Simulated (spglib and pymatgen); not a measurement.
**Tb2Pb2O7: a form to analyse**

Given:

```
Tb2Pb2O7
1.0
    0.00000     5.34522     5.34522
    5.34522     0.00000     5.34522
    5.34522     5.34522     0.00000
Tb Pb O
4 4 14
Direct
  0.12500   0.62500   0.12500
  0.12500   0.12500   0.12500
  0.62500   0.12500   0.12500
  0.12500   0.12500   0.62500
  0.62500   0.62500   0.62500
  0.12500   0.62500   0.62500
  0.62500   0.62500   0.12500
  0.62500   0.12500   0.62500
  0.27735   0.72265   0.72265
  0.97265   0.52735   0.97265
  0.72265   0.27735   0.27735
  0.52735   0.97265   0.52735
  0.72265   0.27735   0.72265
  0.97265   0.97265   0.52735
  0.27735   0.72265   0.27735
  0.52735   0.52735   0.97265
  0.72265   0.72265   0.27735
  0.52735   0.97265   0.97265
  0.27735   0.27735   0.72265
  0.97265   0.52735   0.52735
  0.00000   0.00000   0.00000
  0.25000   0.25000   0.25000
```

Task: Find the space group, the conventional cell and the occupied Wyckoff positions.

Result: Cubic, point group m-3m, Pearson symbol cF88; the primitive cell holds 22 atoms. Sites, in one of the equivalent choices of origin:

Space group Fd-3m, origin choice 1 (No. 227); a = 10.6904 Å, b = 10.6904 Å, c = 10.6904 Å, α = 90.00°, β = 90.00°, γ = 90.00°

```json
[
 {"atom": "Tb", "site": "16d", "symmetry": ".-3m", "x": "0.6250", "y": "0.6250", "z": "0.6250"},
 {"atom": "Pb", "site": "16c", "symmetry": ".-3m", "x": "0.1250", "y": "0.1250", "z": "0.1250"},
 {"atom": "O", "site": "48f", "symmetry": "2.mm", "x": "0.0000", "y": "0.0000", "z": "0.2227"},
 {"atom": "O", "site": "8b", "symmetry": "-43m", "x": "0.5000", "y": "0.5000", "z": "0.5000"}
]
```

Structure: Materials Project mp-769211, relaxed with DFT. Worked out with spglib and pymatgen to 0.01 Å.
